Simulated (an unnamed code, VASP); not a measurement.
# Cross-check of TiTeS (1T-TiSTe, 1 layer) between VASP and the unnamed code, part 2 of 2

One calculation is typed for both programs; each brings its own data sets. How far apart do they land? Of the first pair: The structure shown is the start of the unnamed-code relaxation below; VASP solves that cell, so the two are compared at the walk's first step.

VASP 6.6.1 and the unnamed code.

So far: Starting point; the unnamed code: relaxation, PBE; VASP: single point, PBE, start cell, pair 1.

## (3) VASP: single point, PBE, start cell, pair 1 (continued)

Level of this step: PBE, no spin polarisation; plane waves and PAW (Te, Ti_sv, S) (VASP).

Numbers of over 12 decimals in the logs are rounded to 6 here.

Parts of OUTCAR (step 3):

```text
ion  position               nearest neighbor table
   1  0.667  0.333  0.408-   2 2.84   2 2.84   2 2.84
   2  0.000  0.000  0.514-   3 2.51   3 2.51   3 2.51   1 2.84   1 2.84   1 2.84
   3  0.333  0.667  0.592-   2 2.51   2 2.51   2 2.51

  LATTYP: Found a hexagonal cell.
 ALAT       =     3.5800000000
 C/A-ratio  =     5.1317734637

 Subroutine GETGRP returns: Found  6 space group operations
 (whereof  6 operations were pure point group operations)

The static configuration has the point symmetry C_3v.

 Found     19 irreducible k-points:

   k-points           NKPTS =     19   k-points in BZ     NKDIM =     19   number of bands    NBANDS=     18

   dimension x,y,z NGX =    24 NGY =   24 NGZ =  120
   dimension x,y,z NGXF=    48 NGYF=   48 NGZF=  240

   ENCUT  =  400.0 eV  29.40 Ry    5.42 a.u.   5.84  5.84 29.96*2*pi/ulx,y,z

   NELECT =      24.0000    total number of electrons

 k-points in reciprocal lattice and weights: Automatic mesh
   0.00000000  0.00000000  0.00000000       0.007
   0.08333333  0.00000000  0.00000000       0.042
   0.16666667  0.00000000  0.00000000       0.042
   0.25000000  0.00000000  0.00000000       0.042
   0.33333333  0.00000000  0.00000000       0.042
   0.41666667 -0.00000000  0.00000000       0.042
   0.50000000  0.00000000  0.00000000       0.021
   0.08333333  0.08333333  0.00000000       0.042
   0.16666667  0.08333333  0.00000000       0.083
[...]
0.33333333  0.25000000  0.00000000       0.083
   0.33333333  0.33333333  0.00000000       0.014

 dipolmoment           0.000000      0.000000      0.053555 electrons x Angstroem

 average (electrostatic) potential at core
       1 -95.4765       2 -83.0911       3 -92.5691

 E-fermi :  -1.2119

 k-point     1 :       0.0000    0.0000    0.0000
  band No.  band energies     occupation
    ...
      6     -13.1209      2.00000
      7      -5.7097      2.00000
      8      -3.4452      2.00000
      9      -3.4452      2.00000
     10      -3.2503      2.00000
     11      -0.8084      0.00063
     12      -0.8084      0.00063
     13      -0.4863      0.00000
     14      -0.2665      0.00000
     15      -0.2665      0.00000
    ...

 k-point     2 :       0.0833    0.0000    0.0000
  band No.  band energies     occupation
    ...
      7      -5.6240      2.00000
      8      -3.7860      2.00000
      9      -3.4406      2.00000
     10      -2.9959      2.00000
     11      -1.2726      1.54205
     12      -1.0299      0.05118
     13      -0.6645      0.00004
     14      -0.0883      0.00000
     15      -0.0578      0.00000
     16       1.5490      0.00000
    ...

 k-point     3 :       0.1667    0.0000    0.0000
  band No.  band energies     occupation
    ...
      8      -4.2361      2.00000
      9      -3.4397      2.00000
     10      -2.8563      2.00000
     11      -2.3224      2.00000
     12      -1.3605      1.90266
     13      -0.7894      0.00043
     14       0.0031      0.00000
     15       0.1013      0.00000
     16       1.0625      0.00000
     17       1.6876      0.00000
    ...

  Total       -1.6366797     -1.6366797     -3.2372194      0.0000000      0.0000000      0.0000000
  in kB      -12.8595885    -12.8595890    -25.4352214      0.0000000      0.0000000      0.0000000
  external PRESSURE =     -17.0514663 kB  Pullay stress =       0.0000000 kB

  energy-cutoff  :      400.00
  volume of cell :      203.91
      direct lattice vectors                 reciprocal lattice vectors
     3.580000000  0.000000000  0.000000000     0.279329609  0.161271022  0.000000000
    -1.790000000  3.100371000  0.000000000     0.000000000  0.322542044  0.000000000
     0.000000000  0.000000000 18.371749000     0.000000000  0.000000000  0.054431399

 POSITION                                       TOTAL-FORCE (eV/Angst)
 -----------------------------------------------------------------------------------
      1.79000      1.03346      7.50000        -0.000000     -0.000000      0.505666
      0.00000      0.00000      9.44768        -0.000000      0.000000      1.019920
     -0.00000      2.06691     10.87175         0.000000      0.000000     -1.525586
 -----------------------------------------------------------------------------------
    total drift:                               -0.000000     -0.000000     -0.000243

  FREE ENERGIE OF THE ION-ELECTRON SYSTEM (eV)
  ---------------------------------------------------
  free  energy   TOTEN  =       -17.9988530846 eV

  energy  without entropy=      -17.9880866780  energy(sigma->0) =      -17.99346988

 vacuum level on the upper side and lower side of the slab         4.318         3.445

 total charge
# of ion       s       p       d       tot
------------------------------------------
    1        1.393   1.958   0.036   3.387
    2        2.163   6.123   1.790  10.077
    3        1.353   2.330   0.000   3.684
--------------------------------------------------
tot          4.909  10.412   1.826  17.148

[... 3 further parts left out ...]
```

## (4) Side by side

Known differences besides the potentials themselves: the data sets hold 34 valence electrons in the unnamed code (on its default PAW (the set named soft_2) files) and 24 in VASP; the cutoff is 420 eV in the unnamed code and 400 eV in VASP. Total energies have different zeros and are not compared.

Forces (eV/Å; atoms numbered as in POSCAR):

| atom | unnamed code x, y, z | VASP x, y, z |
| --- | --- | --- |
| Te1 | 0.000, 0.000, 0.521 | 0.000, 0.000, 0.506 |
| Ti2 | 0.000, 0.000, 1.018 | 0.000, 0.000, 1.020 |
| S3 | 0.000, 0.000, -1.539 | 0.000, 0.000, -1.526 |

The forces differ by 6.8 meV/Å r.m.s., which is 1.1 % of the r.m.s. force of 0.634 eV/Å (both taken over all components). Where the cell holds vacuum, a pressure given here is an average over it and none of the material.

## (5) the unnamed code: relaxation, PBE

This run makes the geometry at which the two programs are then compared.

The structure compared here is the end of the unnamed-code relaxation.

This is the run of step 2 again, met here at its other cell.

## (6) VASP: single point, PBE, cell relaxed in part, pair 2

The same cell, functional, mesh and smearing now go to VASP, with its own data sets.

Input file INCAR:

```
SYSTEM = TiTeS
PREC = Accurate
ENCUT = 500
EDIFF = 1E-06
NELM = 120
ISMEAR = -1
SIGMA = 0.05
LREAL = .FALSE.
ALGO = Normal
GGA = PE
NBANDS = 18
LASPH = .TRUE.
LORBIT = 11
LWAVE = .FALSE.
LCHARG = .FALSE.
ISIF = 2
LDIPOL = .TRUE.
IDIPOL = 3
DIPOL = 0.5 0.5 0.505
LVHAR = .TRUE.
GGA_COMPAT = .FALSE.
NELMDL = -8
```

Input file POSCAR:

```
TiTeS
1.0
    3.5930771439      0.0000000000      0.0000000000
   -1.7965385719      3.1116960844      0.0000000000
    0.0000000000      0.0000000000     18.3717493294
Te Ti S
1 1 1
Direct
    0.6666666667      0.3333333333      0.4137733155
    0.0000000000      0.0000000000      0.5171782063
    0.3333333333      0.6666666667      0.5832990383
```

Input file KPOINTS:

```
Automatic mesh
0
Gamma
12 12 1
0 0 0
```

PAW data sets: Te, Ti_sv and S (PBE family, release 64).

Started as:

```sh
mpirun -np 1 vasp_std
```

The program printed:

```text
[... set-up lines as in an earlier step ...]
 entering main loop
       N       E                     dE             d eps       ncg     rms          rms(c)
DAV:   1     0.157822897474E+03    0.15782E+03   -0.10912E+04   820   0.104E+03
DAV:   2     0.147630876154E+01   -0.15635E+03   -0.15261E+03   866   0.250E+02
DAV:   3    -0.197852791162E+02   -0.21262E+02   -0.21040E+02  1198   0.830E+01
DAV:   4    -0.209806149721E+02   -0.11953E+01   -0.11903E+01   956   0.187E+01
[...]
DAV:  26    -0.181679270042E+02   -0.10193E-04   -0.65597E-07   642   0.341E-03    0.774E-04
DAV:  27    -0.181679294831E+02   -0.24788E-05   -0.12774E-07   608   0.145E-03    0.372E-04
DAV:  28    -0.181679298082E+02   -0.32512E-06   -0.12535E-08   430   0.510E-04
   1 F= -.18167930E+02 E0= -.18162610E+02  d E =-.106404E-01
```

Hardware: 1 MPI rank of Intel Xeon Platinum 8259CL at 2.50GHz (Skylake/Cascade Lake), shared host.

From OUTCAR (step 6):

```text
  Total       -0.0004372     -0.0004372      0.0133765     -0.0000000     -0.0000000      0.0000000
  in kB       -0.0034098     -0.0034098      0.1043373     -0.0000000     -0.0000000      0.0000000
  external PRESSURE =       0.0325059 kB  Pullay stress =       0.0000000 kB

 POSITION                                       TOTAL-FORCE (eV/Angst)
 -----------------------------------------------------------------------------------
      1.79654      1.03723      7.60174        -0.000000     -0.000000     -0.010378
      0.00000      0.00000      9.50147         0.000000     -0.000000     -0.000136
     -0.00000      2.07446     10.71622         0.000000      0.000000      0.010514
 -----------------------------------------------------------------------------------
    total drift:                                0.000000     -0.000000     -0.000655

  FREE ENERGIE OF THE ION-ELECTRON SYSTEM (eV)
  ---------------------------------------------------
  free  energy   TOTEN  =       -18.1679298082 eV

  energy  without entropy=      -18.1572894521  energy(sigma->0) =      -18.16260963

[... 1 part as in an earlier step ...]

[... 2 further parts left out ...]
[key lines of the parts left out:]
E-fermi :  -1.0420
```

## (7) Side by side

What differs besides the data sets and the points named for the pairs above, as far as they apply: the data sets hold 34 valence electrons in the unnamed code (on its default PAW (the set named soft_2) files) and 24 in VASP; the cutoff is 420 eV in the unnamed code and 500 eV in VASP; the unnamed code's pressure holds a Pulay correction, VASP's none. Total energies have different zeros and are not compared.

Compared:

| quantity | unnamed code | VASP | difference |
| --- | --- | --- | --- |
| pressure (GPa) | 0.01 | 0.00 | 0.00 |
| work function, lower of the two faces (eV) | 4.67 | 4.68 | -0.01 |
| work function, higher of the two faces (eV) | 5.08 | 5.08 | +0.01 |

The largest component of a force difference here is 10 meV/Å. Where the cell holds vacuum, a pressure given here is an average over it and none of the material.

## (8) Summary of results

| Item | Value |
| --- | --- |
| r.m.s. force difference (single point, PBE, start cell, pair 1) | 1.1 % of the r.m.s. force |
| difference in work function, lower of the two faces (single point, PBE, cell relaxed in part, pair 2) | -0.0098 eV |

The r.m.s. force difference is 1.1 % of the r.m.s. force (single point, PBE, start cell, pair 1), within the 3 % picked in this series as the mark of a large difference. The data sets hold unlike numbers of valence electrons (34 in the unnamed code and 24 in VASP), so part of the differences may come from the potentials. How closely two codes agree says nothing of how well the functional describes the real material.

[Lines on the potential files, build, host, timing and source positions are cut from VASP's logs without a mark.]

[Logs are printed without paths, hosts, clocks, repeated set-up lines and the standing remarks that a program may print on its own settings, such as how far it seeks lower states.]

[Hosts, paths, dates, database ids (printed as entryN), source tags and the programs' standing remarks are cut or masked in the printed files.]

[VASP runs that did not converge can be left out without a line of their own.]
